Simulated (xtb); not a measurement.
Be₃, SMILES [Be]1[Be][Be]1. All values are semi-empirical tight-binding results from xtb (GFN2-xTB unless named), good for trends rather than for accurate numbers. Geometry optimised at GFN2-xTB.

For metal compounds this method's bond lengths and energies can be far off.

Computed properties:
```
Quantity                                       Result
-------------------------------------  --------------
point group as xtb finds it                       D3h
orbital gap                                   2.54 eV
zero-point energy                        1.8 kcal/mol
G − E(el) at 298.15 K (modified RRHO)  -12.1 kcal/mol
```

Computed IR lines (harmonic; lines under 4 % of the strongest left out, lines within 3 cm⁻¹ merged):
ν (cm⁻¹): 347 (vs) (against the strongest line: vs over 80 %, s over 45 %, m over 15 %, w over 4 %, vw less)
